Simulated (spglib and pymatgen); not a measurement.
Cr$_{3}$(TeSe)$_{2}$ in C2/m

Space group C2/m (No. 12); a = 13.7786 Å, b = 3.8851 Å, c = 6.6722 Å, α = 90.00°, β = 116.64°, γ = 90.00°

```
atom  site  symmetry       x       y       z
----  ----  --------  ------  ------  ------
Cr      2a       2/m  0.0000  0.0000  0.0000
Cr      4i         m  0.2619  0.0000  0.2281
Te      4i         m  0.1310  0.5000  0.3012
Se      4i         m  0.1301  0.0000  0.8149
```

Q: Decompose the zone-centre vibrations into irreducible representations and say which are IR or Raman active.

A: Point group 2/m, 7 atoms in the primitive cell, 21 modes. Γ = 6Ag + 3Bg + 4Au + 8Bu. Acoustic: Au + 2Bu. IR active: 3Au + 6Bu. Raman active: 6Ag + 3Bg. Silent: none. (Labels as in phonopy's character tables, standard setting.)

Q: Can this crystal be polar, piezoelectric or chiral, and how many independent tensor components has it?

A: 
```
Property                                                                                                     Value
------------------------  ----------------------------------------------------------------------------------------
Point group                                                                                                    2/m
Centre of inversion                                                                                            yes
Chiral (Sohncke) group                                                                                          no
Spontaneous polarisation                                                                                 forbidden
Dielectric tensor                                                       4 independent; non-zero ε11, ε22, ε33, ε13
Piezoelectric tensor                                                                                      all zero
Elastic tensor            13 independent; non-zero C11, C12, C13, C15, C22, C23, C25, C33, C35, C44, C46, C55, C66
```

(Cartesian frame: b along y, a along x; Voigt indices.)

The structure is the DFT-relaxed one (GGA, GGA+U or r2SCAN) of Materials Project entry mp-1226346. Analysis: spglib and pymatgen, 0.01 Å.
